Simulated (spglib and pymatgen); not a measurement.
Simulated powder pattern, Fe Kα, λ = 1.93735 Å (kinematic, ideal powder, no thermal factors, no anomalous dispersion; the 14 strongest lines at most, above 1 %, up to 2θ = 90°):

```tsv
2θ (°)	I/Imax (%)
18.72	70
19.59	41
23.66	82
31.89	60
32.32	23
32.88	68
34.05	38
36.64	100
40.78	30
41.04	48
48.42	36
59.57	22
59.96	25
68.95	26
```

Task: Pick the candidate that matches the pattern.
A. Rb2Hg2PdCl8, C2/m (No. 12), a = 11.7642 Å, b = 7.0529 Å, c = 10.2837 Å, α = γ = 90.00°, β = 109.03°
B. Tl2Hg2PdCl8, C2/m (No. 12), a = 11.5904 Å, b = 6.9591 Å, c = 10.1497 Å, α = γ = 90.00°, β = 109.00°
C. Cs2HgPdCl6, I4/mmm (No. 139), a = b = 7.6294 Å, c = 11.1208 Å, α = β = γ = 90.00°

Result: A, Rb2Hg2PdCl8, C2/m (No. 12), a = 11.7642 Å, b = 7.0529 Å, c = 10.2837 Å, α = γ = 90.00°, β = 109.03°

Other candidates: Tl2Hg2PdCl8, DFT-relaxed, Materials Project mp-569675; Cs2HgPdCl6, DFT-relaxed, Materials Project mp-1079232.

Coordinates from mp-568252 of the Materials Project (computed, not measured). Analysis: spglib and pymatgen, 0.01 Å.
